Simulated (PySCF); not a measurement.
Gas-phase reaction: 2 TiCl₄.NH₃ + 2 N → 2 TiCl₃NH₂ + Cl₂ + 2 NH

Computed with PySCF and rigid-rotor harmonic-oscillator thermochemistry at 1 bar. † marks an energy on the PBE0/def2-TZVP geometry and frequencies; other levels use their own. CCSD(T) freezes the core. 6-31G* has spherical d functions here. Open shells (unrestricted): N (multiplicity 4), NH (multiplicity 3); the rest are closed-shell singlets. B3LYP is the form with VWN-RPA correlation. Adducts (TiCl₄.NH₃) have no counterpoise correction, and HF, PBE, BLYP, B3LYP and PBE0 lack dispersion. TiCl₄.NH₃, TiCl₃NH₂: computed as isolated molecules; such fragments, hydroxides, amides, oligomers or adducts are transient or little studied in the gas. CCSD(T) isn't extrapolated to the basis-set limit. The harmonic model lacks anharmonicity and excited electronic states, which grow with temperature; levels with a mode under 35 cm⁻¹ are left out. Soft modes under 120 cm⁻¹ make the harmonic entropy rough for TiCl₄.NH₃, TiCl₃NH₂. Warning, large T1 diagnostic: TiCl₃NH₂, TiCl₄.NH₃ (CCSD(T)/def2-SVP†).

```tsv
level	ΔE electronic, kJ	ΔH°(298 K), kJ	ΔS°(298 K), J/K	ΔG°(2500 K), kJ
B3LYP/6-31G*	221	182	238	-385
B3LYP/def2-TZVP†	161	124	237	-434
CCSD(T)/def2-SVP†	342	305	237	-252
HF/def2-TZVP†	376	339	237	-218
M06-2X/def2-TZVP†	240	203	237	-355
PBE/def2-TZVP†	151	114	237	-444
PBE0/def2-QZVP†	189	152	237	-406
PBE0/def2-SVP†	248	212	237	-346
PBE0/def2-TZVP	195	159	237	-399
ωB97M-V/def2-TZVP†	221	185	237	-373
ωB97X-V/def2-TZVP†	212	176	237	-382
```
ΔH° is lowest at PBE/def2-TZVP† and highest at HF/def2-TZVP†. No reference value is set beside these.
